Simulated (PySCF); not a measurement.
Computed shifts of a molecule CH₄O₂Si, PBE/pcSseg-1 in PySCF, GIAO, gas phase, equivalent atoms averaged, in ppm (number of nuclei): ¹³C: 178.3 (1). ²⁹Si: -85.9 (1). ¹H: 6.45 (1), 4.47 (3). References: ¹⁷O against H2O (σ = 334.3 ppm); ¹³C against TMS (σ = 182.0 ppm); ²⁹Si against TMS (σ = 335.4 ppm); ¹H against TMS (σ = 31.49 ppm), references at their B3LYP-D3(BJ)/def2-TZVP geometries, non-relativistic. Coordinates come from a ωB97X-D3(BJ)/def2-SVP optimisation. Other conformers were not sampled.

**Question.** Which structure fits?
(A) O=CO[SiH3]
(B) O=C(O)[SiH3]
(C) O=C[SiH2]O
(D) C1O[SiH2]O1

**Answer.** B, O=C(O)[SiH3]
